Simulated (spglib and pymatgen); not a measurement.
Li2Mg structure problem

```
CELL_PARAMETERS angstrom
      1.54065    -8.01843     0.00000
      1.54065     8.01843     0.00000
      0.00000     0.00000     5.04704
ATOMIC_POSITIONS crystal
  Li 0.94630 0.05370 0.75000
  Li 0.05370 0.94630 0.25000
  Li 0.61156 0.38844 0.75000
  Li 0.38844 0.61156 0.25000
  Mg 0.28072 0.71928 0.75000
  Mg 0.71928 0.28072 0.25000
```

Question: Give the reciprocal lattice vectors (with 2π) and the volume of the Brillouin zone.

Answer: rows in 1/Å:
```
 2.0391  -0.3918   0.0000
 2.0391   0.3918   0.0000
 0.0000   0.0000   1.2449
```

Zone volume 1.989 Å⁻³.

Question: Reduce the Γ-centred 12×12×8 Monkhorst–Pack mesh by symmetry and time reversal: how many points are left?

Answer: 215 of 1152.

The structure is the DFT-relaxed one (GGA, GGA+U or r2SCAN) of Materials Project entry mp-977218. (spglib and pymatgen; tolerance 0.01 Å.)
